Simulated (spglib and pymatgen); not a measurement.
Space group I4/mmm (No. 139); a = 4.272 Å, b = 4.272 Å, c = 9.968 Å, α = 90.00°, β = 90.00°, γ = 90.00°

| atom | site | symmetry | x | y | z |
|---|---|---|---|---|---|
| Ce | 2a | 4/mmm | 0.0000 | 0.0000 | 0.0000 |
| Ge | 4e | 4mm | 0.0000 | 0.0000 | 0.3670 |
| Ru | 4d | -4m2 | 0.0000 | 0.5000 | 0.2500 |

Problem. Describe the stacking of atomic layers parallel to (001) and the surface mesh of an ideal cut.

Solution. Surface mesh 4.272 Å × 4.272 Å, angle 90.0°, area 18.25 Å². The stacking repeats (up to a lateral shift) every 4.984 Å. Layers (atoms within 0.1 Å grouped), per mesh:

```
layer  height (Å)  atoms  gap to next (Å)
-----  ----------  -----  ---------------
1            0.00     Ge             1.17
2            1.17    Ru2             1.17
3            2.33     Ge             1.33
4            3.66     Ce             1.33
```

The structure is the DFT-relaxed one (GGA, GGA+U or r2SCAN) of Materials Project entry mp-22343. (spglib and pymatgen; tolerance 0.01 Å.)
